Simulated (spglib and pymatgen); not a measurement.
An unreduced description of a crystal follows.

```xyz
9
Lattice="-2.5931 -3.3342 2.3540 1.7147 -8.9989 -0.9242 -2.1160 8.7908 10.1205" Properties=species:S:1:pos:R:3 pbc="T T T"
La    -0.8357     0.1392     9.1130
La    -0.2129    -5.7746     1.4227
La     0.0614    -3.5879     4.8222
Mg    -1.4757    -3.4727     8.2586
Mg    -1.0032    -0.2818     3.3656
Mg    -1.5195     1.8630     5.8349
Tl    -1.7650    -1.1862     6.2120
Tl    -1.1738     3.4111     8.4085
Tl     0.2369    -2.4494     1.6615
```

**Question.** Determine the space group and list the independent atoms.

**Answer.** Hexagonal, point group -6m2, Pearson symbol hP9; the primitive cell holds 9 atoms. Sites, in one of the equivalent choices of origin:

Space group P-62m (No. 189); a = 7.8354 Å, b = 7.8354 Å, c = 4.8355 Å, α = 90.00°, β = 90.00°, γ = 120.00°

```tsv
atom	site	symmetry	x	y	z
La	3f	m2m	0.0000	0.4240	0.0000
Mg	3g	m2m	0.2440	0.2440	0.5000
Tl	2d	-6..	0.3333	0.6667	0.5000
Tl	1a	-62m	0.0000	0.0000	0.0000
```

Structure: Materials Project mp-11985, relaxed with DFT. Worked out with spglib and pymatgen to 0.01 Å.
